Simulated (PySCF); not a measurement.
Gas-phase reaction: 2 AgF = Ag2 + F2

Computed with PySCF (xtb for GFN2) and rigid-rotor harmonic-oscillator thermochemistry at 1 bar. † marks an energy on the PBE0/def2-TZVP geometry and frequencies; other levels use their own. CCSD(T) freezes the core. All species are closed-shell singlets. Ag: scalar-relativistic def2 core potential, no spin-orbit coupling. CCSD(T) isn't extrapolated to the basis-set limit; its ΔH°(298 K) is 305.5 kJ in def2-SVP and 333.5 kJ in def2-TZVPP. The harmonic model lacks anharmonicity and excited electronic states, which grow with temperature; levels with a mode under 35 cm⁻¹ are left out. Warning, large T1 diagnostic: AgF (CCSD(T)/def2-SVP†, CCSD(T)/def2-TZVPP†).

ΔH° and ΔS° at 298 K: BLYP/def2-TZVP† 302 kJ, -12 J/K; CCSD(T)/def2-SVP† 306 kJ, -12 J/K; CCSD(T)/def2-TZVPP† 334 kJ, -12 J/K; GFN2-xTB 308 kJ, -12 J/K; HF/def2-TZVP† 422 kJ, -12 J/K.

Task: With the heat capacities included, give log10 K (1 bar) at 800, 1000, 1600, 1800, 2500 K from BLYP/def2-TZVP†, CCSD(T)/def2-SVP†, CCSD(T)/def2-TZVPP†, GFN2-xTB, HF/def2-TZVP†.

Result: 
| T (K) | BLYP/def2-TZVP† | CCSD(T)/def2-SVP† | CCSD(T)/def2-TZVPP† | GFN2-xTB | HF/def2-TZVP† |
|---|---|---|---|---|---|
| 800 | -20.4 | -20.6 | -22.4 | -20.7 | -28.2 |
| 1000 | -16.4 | -16.6 | -18.1 | -16.7 | -22.7 |
| 1600 | -10.5 | -10.7 | -11.6 | -10.7 | -14.5 |
| 1800 | -9.4 | -9.6 | -10.4 | -9.6 | -12.9 |
| 2500 | -7.0 | -7.1 | -7.7 | -7.1 | -9.5 |
